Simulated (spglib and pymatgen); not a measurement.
Simulated powder pattern, Co Kα, λ = 1.79026 Å (kinematic, ideal powder, no thermal factors, no anomalous dispersion; the 14 strongest lines at most, above 1 %, up to 2θ = 90°):

```
2θ (°)  I/Imax (%)
------  ----------
31.95           89
37.06          100
53.41           72
63.60           42
66.79           25
78.92           12
87.67           19
```

Question: Pick the candidate that matches the pattern.
A) HoP, Fm-3m (No. 225), a = b = c = 5.6337 Å, α = β = γ = 90.00°
B) BP, F-43m (No. 216), a = b = c = 4.5321 Å, α = β = γ = 90.00°
C) HoAu, Pm-3m (No. 221), a = b = c = 3.5562 Å, α = β = γ = 90.00°
D) P2Ru, Pnnm (No. 58), a = 5.1101 Å, b = 5.9002 Å, c = 2.8975 Å, α = β = γ = 90.00°

Answer: A, HoP, Fm-3m (No. 225), a = b = c = 5.6337 Å, α = β = γ = 90.00°

Other candidates: BP, DFT-relaxed, Materials Project mp-1479; P2Ru, DFT-relaxed, Materials Project mp-1413; HoAu, DFT-relaxed, Materials Project mp-11245.

Structure: Materials Project mp-744, relaxed with DFT. Analysis: spglib and pymatgen, 0.01 Å.
